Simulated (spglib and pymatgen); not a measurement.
SmGdS$_{2}$: trigonal, a = 3.9765 Å, b = 3.9765 Å, c = 19.5191 Å, α = 90.00°, β = 90.00°, γ = 120.00°.

Question: Give the spacings of the planes (2 -1 1) and (2 -1 -1) and the angle between them.

Answer: d(2 -1 1) = 1.978 Å, d(2 -1 -1) = 1.978 Å, angle between normals 11.6°; both lie in the zone [120].

Question: Give the spacings of the planes (3 2 -1) and (313) and the angle between them.

Answer: d(3 2 -1) = 0.789 Å, d(313) = 0.945 Å, angle between normals 14.3°; both lie in the zone [7 -12 -3].

Question: Compute d for (-2 -1 3) and (3 -2 -1) and their interplanar angle.

Answer: d(-2 -1 3) = 1.276 Å, d(3 -2 -1) = 1.299 Å, angle between normals 120.1°; both lie in the zone [111].

Structure: Materials Project mp-1219007, relaxed with DFT. Analysis: spglib and pymatgen, 0.01 Å.
